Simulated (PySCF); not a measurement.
Gas-phase reaction: 2 HF + C₄H₈ (isobutene) → CH₃CHF₂ + 2 CH₃

Computed with PySCF (xtb for GFN2) and rigid-rotor harmonic-oscillator thermochemistry at 1 bar. † marks an energy on the PBE0/def2-TZVP geometry and frequencies; other levels use their own. CCSD(T) freezes the core. 6-31G* has spherical d functions here. Open shells (unrestricted): CH₃ (multiplicity 2); the rest are closed-shell singlets. GFN2 has no spin-polarisation term. B3LYP is the form with VWN-RPA correlation. CCSD(T) isn't extrapolated to the basis-set limit. The harmonic model lacks anharmonicity and excited electronic states, which grow with temperature; levels with a mode under 35 cm⁻¹ are left out. Internal rotation in C₄H₈ (isobutene), CH₃CHF₂ is treated as a harmonic vibration of one conformer, which makes the entropy rough.

```csv
level,"ΔE electronic, kJ","ΔH°(298 K), kJ","ΔS°(298 K), J/K","ΔG°(2500 K), kJ"
B3LYP/6-31G*,229,215,35,137
BLYP/def2-TZVP†,313,296,33,222
CCSD(T)/def2-SVP†,321,305,33,231
GFN2-xTB,378,361,30,289
HF/6-31G*,137,119,40,21
M06-2X/def2-TZVP†,338,321,33,247
PBE0/def2-QZVP†,333,317,33,243
PBE0/def2-SVP†,289,273,33,199
PBE0/def2-TZVP,319,303,33,229
LDA/def2-TZVP†,382,366,33,292
ωB97X-V/def2-TZVP†,324,308,33,234
```
ΔH° is lowest at HF/6-31G* and highest at LDA/def2-TZVP†. No reference value is set beside these.
